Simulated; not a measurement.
This concerns the energy of the reaction between neutral defects in Si (diamond, Fd-3m). Reaction: cell B + cell C → cell A + 64 Si (diamond). Negative: the products are lower in energy.

Cell A: a supercell of 64 sites of Si (diamond, Fd-3m) with Ni on a Si site (4 Si at 2.26 Å); spin state with PBE: no moments, k-point mesh 2×2×2.
```
NiSi63
1.0
   10.93998     0.00000     0.00000
    0.00000    10.93998     0.00000
    0.00000     0.00000    10.93998
Si Ni
63 1
Direct
  0.12445   0.37500   0.12572
  0.99968   0.00034   0.25053
  0.12502   0.12499   0.37601
  0.99971   0.25020   0.99982
  0.37463   0.37683   0.37587
  0.24948   0.00031   0.99961
  0.37471   0.12527   0.12516
  0.24945   0.25017   0.25072
  0.12815   0.37881   0.62413
  0.00085   0.99916   0.74991
  0.12503   0.12550   0.87437
  0.00073   0.25130   0.50042
  0.37470   0.37684   0.87456
  0.25014   0.99913   0.50078
  0.37469   0.12529   0.62521
  0.25014   0.25140   0.74966
  0.12448   0.87555   0.12469
  0.99951   0.49998   0.25061
  0.12591   0.62532   0.37561
  0.99962   0.75055   0.99971
  0.37474   0.87377   0.37585
  0.24950   0.50005   0.00067
  0.37469   0.62531   0.12520
  0.24951   0.75048   0.24979
  0.12840   0.87151   0.62634
  0.00067   0.50064   0.74970
  0.12604   0.62513   0.87470
  0.00074   0.74990   0.50072
  0.37473   0.87369   0.87451
  0.25663   0.50778   0.50267
  0.25718   0.74239   0.74764
  0.62492   0.37504   0.12474
  0.49995   0.00039   0.25073
  0.62434   0.12559   0.37606
  0.49995   0.25023   0.99966
  0.87442   0.37554   0.37597
  0.74973   0.00033   0.99984
  0.87470   0.12530   0.12517
  0.74970   0.25020   0.25057
  0.62102   0.37904   0.62639
  0.49927   0.99920   0.74967
  0.62440   0.12505   0.87440
  0.49923   0.25148   0.50081
  0.87491   0.37551   0.87445
  0.74865   0.99927   0.50044
  0.87471   0.12528   0.62523
  0.74858   0.25138   0.74994
  0.62496   0.87557   0.12574
  0.49984   0.50010   0.24979
  0.62339   0.62522   0.37570
  0.49993   0.75052   0.00068
  0.87494   0.87505   0.37597
  0.74983   0.49999   0.99976
  0.87471   0.62525   0.12515
  0.74986   0.75055   0.25064
  0.62124   0.87177   0.62415
  0.49238   0.50811   0.74787
  0.62345   0.62539   0.87480
  0.49261   0.74286   0.50277
  0.87453   0.87506   0.87444
  0.74865   0.50068   0.50077
  0.87470   0.62531   0.62522
  0.74872   0.74993   0.74973
  0.37477   0.62517   0.62480
```

Cell B: a supercell of 64 sites of Si (diamond, Fd-3m) with Ni off the lattice sites (10 Si at 2.41–2.73 Å); spin state with PBE: no moments, k-point mesh 2×2×2.
```
CELL_PARAMETERS angstrom
     10.93998     0.00000     0.00000
      0.00000    10.93998     0.00000
      0.00000     0.00000    10.93998
ATOMIC_POSITIONS crystal
  Si 0.12500 0.37500 0.12500
  Si 0.00000 0.00005 0.25000
  Si 0.12500 0.12500 0.37500
  Si 0.00000 0.25000 0.00005
  Si 0.37543 0.37469 0.37469
  Si 0.24850 0.00150 0.00150
  Si 0.37543 0.12531 0.12531
  Si 0.24995 0.25000 0.25000
  Si 0.12469 0.37469 0.62543
  Si 0.00000 0.99948 0.75000
  Si 0.12469 0.12531 0.87457
  Si 0.00000 0.25000 0.49995
  Si 0.37502 0.37568 0.87498
  Si 0.24990 0.00010 0.49990
  Si 0.37502 0.12432 0.62502
  Si 0.25052 0.25000 0.75000
  Si 0.12469 0.87457 0.12531
  Si 0.00000 0.49995 0.25000
  Si 0.12469 0.62543 0.37469
  Si 0.00000 0.75000 0.99948
  Si 0.37502 0.87498 0.37568
  Si 0.24990 0.49990 0.00010
  Si 0.37502 0.62502 0.12432
  Si 0.25052 0.75000 0.25000
  Si 0.12568 0.87498 0.62502
  Si 0.00000 0.50052 0.75000
  Si 0.12568 0.62502 0.87498
  Si 0.00000 0.75000 0.50052
  Si 0.37282 0.87718 0.87718
  Si 0.24850 0.49850 0.49850
  Si 0.37282 0.62282 0.62282
  Si 0.25082 0.75000 0.75000
  Si 0.62457 0.37469 0.12531
  Si 0.50000 0.99948 0.25000
  Si 0.62457 0.12531 0.37469
  Si 0.50000 0.25000 0.99948
  Si 0.87500 0.37500 0.37500
  Si 0.75010 0.00010 0.00010
  Si 0.87500 0.12500 0.12500
  Si 0.75005 0.25000 0.25000
  Si 0.62498 0.37568 0.62502
  Si 0.50000 0.99918 0.75000
  Si 0.62498 0.12432 0.87498
  Si 0.50000 0.25000 0.50052
  Si 0.87531 0.37469 0.87457
  Si 0.75150 0.00150 0.49850
  Si 0.87531 0.12531 0.62543
  Si 0.74948 0.25000 0.75000
  Si 0.62498 0.87498 0.12432
  Si 0.50000 0.50052 0.25000
  Si 0.62498 0.62502 0.37568
  Si 0.50000 0.75000 0.99918
  Si 0.87531 0.87457 0.37469
  Si 0.75150 0.49850 0.00150
  Si 0.87531 0.62543 0.12531
  Si 0.74948 0.75000 0.25000
  Si 0.62718 0.87718 0.62282
  Si 0.50000 0.50082 0.75000
  Si 0.62718 0.62282 0.87718
  Si 0.50000 0.75000 0.50082
  Si 0.87432 0.87498 0.87498
  Si 0.75010 0.49990 0.49990
  Si 0.87432 0.62502 0.62502
  Si 0.74918 0.75000 0.75000
  Ni 0.50000 0.75000 0.75000
```

Cell C: a supercell of 64 sites of Si (diamond, Fd-3m) with one empty Si site amid 4 Si; spin state with PBE: run without spin, k-point mesh 2×2×2.
```
Si
1.0
   10.93998     0.00000     0.00000
    0.00000    10.93998     0.00000
    0.00000     0.00000    10.93998
Si
63
Direct
  0.12451   0.37504   0.12615
  0.99969   0.00034   0.25057
  0.12512   0.12510   0.37630
  0.99970   0.25022   0.99992
  0.37481   0.37843   0.37742
  0.24961   0.99976   0.99890
  0.37476   0.12529   0.12523
  0.24957   0.25079   0.25158
  0.13060   0.38112   0.62361
  0.00174   0.99831   0.74985
  0.12514   0.12545   0.87420
  0.00169   0.25225   0.50063
  0.37460   0.37834   0.87317
  0.25011   0.99895   0.50091
  0.37476   0.12527   0.62522
  0.25011   0.25158   0.74957
  0.12454   0.87554   0.12435
  0.00024   0.50010   0.25156
  0.12783   0.62542   0.37734
  0.00026   0.75050   0.99893
  0.37464   0.87223   0.37731
  0.24935   0.49988   0.00086
  0.37475   0.62528   0.12525
  0.24936   0.75068   0.24965
  0.13066   0.86938   0.62690
  0.00109   0.50064   0.74958
  0.12783   0.62514   0.87317
  0.00109   0.74992   0.50094
  0.37487   0.87211   0.87308
  0.26137   0.51207   0.50564
  0.26146   0.73843   0.74489
  0.62499   0.37507   0.12436
  0.49996   0.99981   0.25154
  0.62438   0.12547   0.37632
  0.49996   0.25077   0.99893
  0.87454   0.37566   0.37629
  0.74981   0.00036   0.99994
  0.87477   0.12529   0.12525
  0.74980   0.25021   0.25056
  0.61885   0.38114   0.62690
  0.49938   0.99894   0.74957
  0.62437   0.12509   0.87418
  0.49937   0.25162   0.50090
  0.87495   0.37565   0.87418
  0.74784   0.99833   0.50064
  0.87478   0.12528   0.62525
  0.74780   0.25224   0.74984
  0.62500   0.87550   0.12614
  0.50010   0.49986   0.24966
  0.62171   0.62510   0.37729
  0.50014   0.75068   0.00084
  0.87496   0.87488   0.37631
  0.74930   0.50009   0.99893
  0.87478   0.62529   0.12523
  0.74930   0.75046   0.25155
  0.61892   0.86945   0.62360
  0.48806   0.51193   0.74505
  0.62167   0.62540   0.87318
  0.48824   0.73871   0.50537
  0.87455   0.87492   0.87420
  0.74840   0.50062   0.50095
  0.87474   0.62528   0.62526
  0.74841   0.74992   0.74958
```

Reference: Si (diamond, Fd-3m), 64 atoms in the cell, the relaxed perfect crystal repeated, atoms not moved again, k-point mesh 2×2×2 on the run's own vectors.

Computed with an electronic-structure code (plane waves, PAW), the program's default PAW set, cutoff 420 eV. The structures are at rest with PBE, within the held lattices. Neutral cells; Fermi-Dirac smearing of at most 0.05 eV in the solids, energies taken to zero width. Larger cells are relaxed from a start prepared with the learned potential CHGNet till forces fall under 0.03 eV/Å, which some starts already meet. A dispersion term (D3(BJ), or D4 for r2SCAN) was computed beside these levels and is taken off wherever the name lacks it. Space groups of crystals are read within 0.01 Å. Static lattices, no vibrational contributions. The structures are the rest points that the relaxations reached, not proven lowest. Values are for these cell sizes. Cell B has symmetry P-43m within 0.02 Å and got no random move, so less symmetric positions, which may lie lower, weren't tried.

**Question.** What is the computed value (PBE)?

**Answer.** -2.89 eV, for cell B + cell C → cell A + 64 Si (diamond).

The program is a code for electronic structure.
